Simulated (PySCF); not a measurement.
Gas-phase reaction: SiHF + HF → SiH2F2

Method: PySCF energies plus ideal-gas RRHO corrections (1 bar). † marks an energy on the PBE0/def2-TZVP geometry and frequencies; other levels use their own. MP2 freezes the core. 6-31G* has spherical d functions here. All species are closed-shell singlets. B3LYP is the form with VWN-RPA correlation. SiHF: computed as isolated molecules; such fragments, hydroxides, amides, oligomers or adducts are transient or little studied in the gas. MP2 isn't extrapolated to the basis-set limit; its ΔH°(298 K) is -348.1 kJ in def2-SVP and -360.5 kJ in def2-TZVPP. The harmonic model lacks anharmonicity and excited electronic states, which grow with temperature; levels with a mode under 35 cm⁻¹ are left out.

| level | ΔE electronic, kJ | ΔH°(298 K), kJ | ΔS°(298 K), J/K | ΔG°(600 K), kJ |
|---|---|---|---|---|
| B3LYP/6-31G* | -380 | -372 | -151 | -280 |
| BLYP/def2-TZVP† | -331 | -325 | -150 | -234 |
| M06-2X/def2-TZVP† | -364 | -357 | -150 | -266 |
| MP2/def2-TZVPP† | -367 | -361 | -150 | -270 |
| ωB97M-V/def2-TZVP† | -352 | -346 | -150 | -255 |
ΔH° is lowest at B3LYP/6-31G* and highest at BLYP/def2-TZVP†. No reference value is set beside these.
